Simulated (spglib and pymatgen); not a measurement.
```
CELL_PARAMETERS angstrom
      4.09675     0.00000     0.00000
      0.00000     5.87767     3.16493
      0.00000    -5.87767     3.16493
ATOMIC_POSITIONS crystal
  Sc 0.50000 0.03860 0.60520
  Sc 0.50000 0.60520 0.03860
  Sc 0.50000 0.48560 0.48560
  Ga 0.00000 0.38530 0.69610
  Ga 0.00000 0.69610 0.38530
  Ga 0.50000 0.00110 0.00110
  Ga 0.00000 0.26060 0.00260
  Ga 0.00000 0.00260 0.26060
  Co 0.00000 0.79970 0.79970
```

Problem. Compute the reciprocal basis b1, b2, b3 (a_i·b_j = 2π δ_ij).

Solution. rows in 1/Å:
```
 1.5337   0.0000   0.0000
 0.0000   0.5345   0.9926
 0.0000  -0.5345   0.9926
```

Zone volume 1.627 Å⁻³.

Problem. Reduce the Γ-centred 8×6×6 Monkhorst–Pack mesh by symmetry and time reversal: how many points are left?

Solution. 65 of 288.

Structure: Materials Project mp-1219418, relaxed with DFT. Worked out with spglib and pymatgen to 0.01 Å.
